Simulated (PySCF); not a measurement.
Gas-phase reaction: SnCl3 + 2 H2 → SnH4 + 3 Cl

Method: PySCF energies plus ideal-gas RRHO corrections (1 bar). † marks an energy on the PBE0/def2-TZVP geometry and frequencies; other levels use their own. CCSD(T) freezes the core. Open shells (unrestricted): SnCl3 (multiplicity 2), Cl (multiplicity 2); the rest are closed-shell singlets. Spin-orbit splitting is ignored; it lowers the true energy and changes the entropy of Cl. Sn: scalar-relativistic def2 core potential, no spin-orbit coupling. SnCl3: computed as isolated molecules; such fragments, hydroxides, amides, oligomers or adducts are transient or little studied in the gas. CCSD(T) isn't extrapolated to the basis-set limit.

```tsv
level	ΔH°(298 K), kJ
CCSD(T)/def2-SVP†	(withheld)
HF/def2-TZVP†	(withheld)
PBE/def2-SVP	(withheld)
PBE/def2-TZVP†	820
r2SCAN/def2-TZVP†	814
ωB97X-V/def2-TZVP†	771
```

### Question
What belongs in the gaps?

### Answer

- CCSD(T)/def2-SVP†, ΔH°(298 K), kJ: 675
- HF/def2-TZVP†, ΔH°(298 K), kJ: 562
- PBE/def2-SVP, ΔH°(298 K), kJ: 804
